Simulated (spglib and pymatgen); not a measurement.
Simulated powder pattern, Cu Kα1, λ = 1.54056 Å (kinematic, ideal powder, no thermal factors, no anomalous dispersion; the 14 strongest lines at most, above 1 %, up to 2θ = 90°):

| 2θ (°) | I/Imax (%) |
|---|---|
| 21.08 | 27 |
| 25.09 | 88 |
| 27.42 | 73 |
| 29.95 | 62 |
| 30.98 | 100 |
| 31.38 | 72 |
| 38.36 | 39 |
| 40.55 | 25 |
| 43.93 | 42 |
| 45.83 | 27 |
| 46.84 | 31 |
| 50.37 | 24 |
| 52.95 | 22 |
| 56.60 | 25 |

Which structure gives this pattern?
(A) SnO, P4/nmm, origin choice 1 (No. 129), a = b = 3.8137 Å, c = 4.8869 Å, α = β = γ = 90.00°
(B) SnS2, Fd-3m, origin choice 1 (No. 227), a = b = c = 10.4316 Å, α = β = γ = 90.00°
(C) SnS2, P6₃mc (No. 186), a = b = 3.6758 Å, c = 12.3390 Å, α = β = 90.00°, γ = 120.00°
(D) SnS, Pnma (No. 62), a = 11.3920 Å, b = 3.9569 Å, c = 4.5328 Å, α = β = γ = 90.00°

D, SnS, Pnma (No. 62), a = 11.3920 Å, b = 3.9569 Å, c = 4.5328 Å, α = β = γ = 90.00°

Other candidates: SnO, DFT-relaxed, Materials Project mp-2097; SnS2, DFT-relaxed, Materials Project mp-9984; SnS2, DFT-relaxed, Materials Project mp-1095397.

The structure is the DFT-relaxed one (GGA, GGA+U or r2SCAN) of Materials Project entry mp-2231. By spglib and pymatgen, symprec 0.01 Å.
